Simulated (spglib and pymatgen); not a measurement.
## CsTmCoS3 in Cmcm

Space group Cmcm (No. 63); a = 3.9466 Å, b = 15.4683 Å, c = 10.3736 Å, α = β = γ = 90.00°

```
atom  site  symmetry       x       y       z
----  ----  --------  ------  ------  ------
Cs      4c       m2m  0.0000  0.7380  0.2500
Tm      4a     2/m..  0.0000  0.0000  0.0000
Co      4c       m2m  0.0000  0.4637  0.2500
S       8f       m..  0.0000  0.3883  0.0621
S       4c       m2m  0.0000  0.0483  0.2500
```

**Question.** Decompose the zone-centre vibrations into irreducible representations and say which are IR or Raman active.

**Answer.** Point group mmm, 12 atoms in the primitive cell, 36 modes. Γ = 5Ag + 4B1g + B2g + 5B3g + 2Au + 7B1u + 7B2u + 5B3u. Acoustic: B1u + B2u + B3u. IR active: 6B1u + 6B2u + 4B3u. Raman active: 5Ag + 4B1g + B2g + 5B3g. Silent: 2Au. (Labels as in phonopy's character tables, standard setting.)

Structure: Materials Project mp-561722, relaxed with DFT. (spglib and pymatgen; tolerance 0.01 Å.)
